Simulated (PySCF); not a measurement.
Gas-phase reaction: 2 GaH₂Cl + 4 H = Ga₂H₆ + 2 HCl

Method: PySCF energies plus ideal-gas RRHO corrections (1 bar). † marks an energy on the PBE0/def2-TZVP geometry and frequencies; other levels use their own. MP2 freezes the core. Open shells (unrestricted): H (multiplicity 2); the rest are closed-shell singlets. Ga: all electrons, no relativistic terms. GaH₂Cl, Ga₂H₆: computed as isolated molecules; such fragments, hydroxides, amides, oligomers or adducts are transient or little studied in the gas. MP2 isn't extrapolated to the basis-set limit.

PBE0/def2-TZVP gives ΔH°(298 K) = -710 kJ.

Question: What do MP2/def2-SVP†, BLYP/def2-TZVP†, HF/def2-TZVP† give?

Answer: MP2/def2-SVP†: -643 kJ; BLYP/def2-TZVP†: -722 kJ; HF/def2-TZVP†: -487 kJ. For scale, ΔH°(298 K) is -710 kJ at this level, -733 kJ at ωB97M-V/def2-TZVP†, and runs from -835 to -453 kJ over the 19 levels computed († marks an energy on the PBE0/def2-TZVP geometry).
